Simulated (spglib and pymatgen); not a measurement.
Space group Cmcm (No. 63); a = 4.1724 Å, b = 16.3165 Å, c = 4.3042 Å, α = β = γ = 90.00°

| atom | site | symmetry | x | y | z |
|---|---|---|---|---|---|
| Tb | 4c | m2m | 0.0000 | 0.1065 | 0.2500 |
| Fe | 4c | m2m | 0.0000 | 0.3157 | 0.2500 |
| Ge | 4c | m2m | 0.0000 | 0.4558 | 0.2500 |
| Ge | 4c | m2m | 0.0000 | 0.7470 | 0.2500 |

In the conventional cell, repeated periodically, the Fe atom at (0.0000, 0.3157, 0.2500) of the first cell is replaced by Sc; no atom relaxes.

Give the symmetry of the changed crystal and its independent sites.

Orthorhombic, point group mm2 (order 4, from 8), Pearson symbol oP16. (No energy is implied.) Sites in one of the equivalent settings:

Space group Pmm2 (No. 25); a = 4.172 Å, b = 4.304 Å, c = 16.317 Å, α = β = γ = 90.00°

| atom | site | symmetry | x | y | z |
|---|---|---|---|---|---|
| Tb | 1d | mm2 | 0.5000 | 0.5000 | 0.3935 |
| Tb | 1a | mm2 | 0.0000 | 0.0000 | 0.1065 |
| Fe | 1d | mm2 | 0.5000 | 0.5000 | 0.1843 |
| Fe | 1a | mm2 | 0.0000 | 0.0000 | 0.3157 |
| Ge | 1d | mm2 | 0.5000 | 0.5000 | 0.0442 |
| Ge | 1a | mm2 | 0.0000 | 0.0000 | 0.4558 |
| Ge | 1b | mm2 | 0.0000 | 0.5000 | 0.2530 |
| Ge | 1c | mm2 | 0.5000 | 0.0000 | 0.2470 |
| Tb | 1b | mm2 | 0.0000 | 0.5000 | 0.8935 |
| Tb | 1c | mm2 | 0.5000 | 0.0000 | 0.6065 |
| Sc | 1b | mm2 | 0.0000 | 0.5000 | 0.6843 |
| Fe | 1c | mm2 | 0.5000 | 0.0000 | 0.8157 |
| Ge | 1b | mm2 | 0.0000 | 0.5000 | 0.5442 |
| Ge | 1c | mm2 | 0.5000 | 0.0000 | 0.9558 |
| Ge | 1d | mm2 | 0.5000 | 0.5000 | 0.7530 |
| Ge | 1a | mm2 | 0.0000 | 0.0000 | 0.7470 |

Coordinates from mp-1078707 of the Materials Project (computed, not measured). Analysis: spglib and pymatgen, 0.01 Å.
